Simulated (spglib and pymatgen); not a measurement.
Space group P6₃/mmc (No. 194); a = b = 4.3093 Å, c = 15.5688 Å, α = β = 90.00°, γ = 120.00°

```tsv
atom	site	symmetry	x	y	z
Yb	2a	-3m.	0.0000	0.0000	0.0000
Yb	2b	-6m2	0.0000	0.0000	0.2500
As	4f	3m.	0.3333	0.6667	0.1292
Pt	4f	3m.	0.6667	0.3333	0.1218
```

**Question.** Which lines does a powder of this crystal give with neutron radiation (λ = 1.5401 Å)?

**Answer.** Simulated powder pattern, neutron, λ = 1.5401 Å (kinematic, ideal powder, no thermal factors, coherent scattering alone; the 30 strongest lines at most, above 1 %, up to 2θ = 90°):

| 2θ (°) | I/Imax (%) | hkl |
|---|---|---|
| 22.82 | 1.1 | (0004) |
| 23.82 | 4.2 | (1 0 -1 0) |
| 24.50 | 1.1 | (1 0 -1 1) |
| 29.45 | 1.9 | (1 0 -1 3) |
| 33.22 | 100 | (1 0 -1 4) |
| 41.88 | 64 | (1 1 -2 0) |
| 46.62 | 17 | (0008) |
| 47.54 | 1.5 | (1 0 -1 7) |
| 48.22 | 1.7 | (1 1 -2 4) |
| 48.75 | 1.1 | (2 0 -2 0) |
| 53.01 | 2.1 | (1 0 -1 8) |
| 54.47 | 42 | (2 0 -2 4) |
| 64.44 | 62 | (1 1 -2 8) |
| 66.18 | 1.4 | (2 1 -3 0) |
| 69.74 | 1.4 | (2 0 -2 8) |
| 71.00 | 57 | (2 1 -3 4) |
| 71.17 | 1.3 | (1 0 -1 11) |
| 76.49 | 25 | (3 0 -3 0) |
| 77.86 | 25 | (1 0 -1 12) |
| 80.55 | 1.4 | (2 1 -3 7) |
| 84.79 | 2.2 | (2 1 -3 8) |
| 86.14 | 1.0 | (2 0 -2 11) |

Coordinates from mp-1101973 of the Materials Project (computed, not measured). Worked out with spglib and pymatgen to 0.01 Å.
